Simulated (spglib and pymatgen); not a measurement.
```
SrGaSn
1.0
    4.56551     0.00000     0.00000
   -2.28276     3.95385     0.00000
    0.00000     0.00000    18.96033
Sr Ga Sn
4 4 4
Cartesian
  0.00000   0.00000   0.00000
  0.00000   0.00000   9.48016
  0.00000   0.00000   4.74008
  0.00000   0.00000  14.22025
  2.28276   1.31795  15.90696
  0.00000   2.63590   3.05337
  0.00000   2.63590   6.42679
  2.28276   1.31795  12.53354
  0.00000   2.63590  11.68810
  2.28276   1.31795   7.27223
  2.28276   1.31795   2.20793
  0.00000   2.63590  16.75240
```

Compute the reciprocal basis b1, b2, b3 (a_i·b_j = 2π δ_ij).

rows in 1/Å:
```
1.3762  0.7946  0.0000
0.0000  1.5891  0.0000
0.0000  0.0000  0.3314
```

Zone volume 0.7247 Å⁻³.

Reduce the Γ-centred 6×6×2 Monkhorst–Pack mesh by symmetry and time reversal: how many points are left?

14 of 72.

Structure: Materials Project mp-8914, relaxed with DFT. Analysis: spglib and pymatgen, 0.01 Å.
